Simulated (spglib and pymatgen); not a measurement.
Simulated powder pattern, Fe Kα, λ = 1.93735 Å (kinematic, ideal powder, no thermal factors, no anomalous dispersion; the 14 strongest lines at most, above 1 %, up to 2θ = 90°):

```csv
2θ (°),I/Imax (%)
27.58,15
31.45,23
43.93,26
46.19,52
51.65,73
53.04,17
53.66,100
54.65,34
56.95,49
79.14,9.2
84.00,8.6
85.60,9.5
87.32,5.4
89.72,33
```

Question: Pick the candidate that matches the pattern.
A. Sm2Ga3Cu, Pmm2 (No. 25), a = 3.7810 Å, b = 4.3547 Å, c = 7.5501 Å, α = β = γ = 90.00°
B. NdCu4Pd, R3m, hexagonal axes (No. 160), a = b = 4.9597 Å, c = 13.1338 Å, α = β = 90.00°, γ = 120.00°
C. Sm4In21Pd10, C2/m (No. 12), a = 23.2037 Å, b = 4.4919 Å, c = 17.3461 Å, α = γ = 90.00°, β = 124.57°
D. SmCu4Pd, R3m, hexagonal axes (No. 160), a = b = 4.9385 Å, c = 13.0156 Å, α = β = 90.00°, γ = 120.00°

Answer: D, SmCu4Pd, R3m, hexagonal axes (No. 160), a = b = 4.9385 Å, c = 13.0156 Å, α = β = 90.00°, γ = 120.00°

Other candidates: Sm4In21Pd10, DFT-relaxed, Materials Project mp-1179485; Sm2Ga3Cu, DFT-relaxed, Materials Project mp-1219137; NdCu4Pd, DFT-relaxed, Materials Project mp-1220178.

Structure: Materials Project mp-1219099, relaxed with DFT. (spglib and pymatgen; tolerance 0.01 Å.)
